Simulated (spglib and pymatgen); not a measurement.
MgH8C2S2(NO2)2: one structure

The cell below is in an arbitrary setting: basis, origin, orientation and order of atoms are not standard.

```
CELL_PARAMETERS angstrom
      7.97918     9.09245     0.00000
      0.00000    -9.09245     0.00000
      3.24604     0.00000    -6.86414
ATOMIC_POSITIONS crystal
  C  0.62209 0.81038 0.27622
  C  0.62209 0.89198 0.77622
  C  0.08409 0.77238 0.05782
  C  0.08409 0.85398 0.55782
  H  0.67829 0.27788 0.36212
  H  0.22899 0.51388 0.73702
  H  0.59929 0.13598 0.57242
  H  0.14459 0.16118 0.30952
  H  0.22899 0.40228 0.23702
  H  0.10689 0.52838 0.26162
  H  0.02789 0.12748 0.97192
  H  0.67829 0.53688 0.86212
  H  0.14459 0.58618 0.80952
  H  0.10689 0.14358 0.76162
  H  0.02789 0.38648 0.47192
  H  0.59929 0.52078 0.07242
  H  0.56159 0.07818 0.02452
  H  0.56159 0.50318 0.52452
  H  0.47719 0.15048 0.09702
  H  0.47719 0.26208 0.59702
  Mg 0.35309 0.83218 0.41702
  Mg 0.35309 0.33218 0.91702
  N  0.52949 0.82468 0.31422
  N  0.52949 0.69248 0.81422
  N  0.17669 0.83968 0.51982
  N  0.17669 0.97188 0.01982
  O  0.56129 0.15418 0.48292
  O  0.14489 0.23778 0.85112
  O  0.56129 0.42658 0.98292
  O  0.46829 0.03778 0.13742
  O  0.23789 0.30738 0.19662
  O  0.23789 0.62658 0.69662
  O  0.46829 0.35698 0.63742
  O  0.14489 0.51018 0.35112
  S  0.95659 0.87508 0.60622
  S  0.74959 0.16808 0.72782
  S  0.95659 0.49628 0.10622
  S  0.74959 0.78928 0.22782
```

### Question
Reduce this cell to its standard setting and name the space group.

### Answer
Monoclinic, point group 2/m, Pearson symbol mP38; the primitive cell holds 38 atoms. Sites, in one of the equivalent choices of origin:

Space group P2₁/c (No. 14); a = 7.9792 Å, b = 9.0924 Å, c = 7.5930 Å, α = 90.00°, β = 115.31°, γ = 90.00°

```csv
atom,site,symmetry,x,y,z
Mg,2a,-1,0.0000,0.0000,0.0000
H,4e,1,0.2462,0.4424,0.3446
H,4e,1,0.2085,0.0375,0.3925
H,4e,1,0.3252,0.1205,0.0549
H,4e,1,0.1241,0.1942,0.3200
C,4e,1,0.2690,0.7092,0.1408
S,4e,1,0.6035,0.0606,0.3108
N,4e,1,0.1764,0.8161,0.1028
O,4e,1,0.2082,0.3862,0.4341
O,4e,1,0.1152,0.0904,0.2796
```

Coordinates from mp-556025 of the Materials Project (computed, not measured). Worked out with spglib and pymatgen to 0.01 Å.
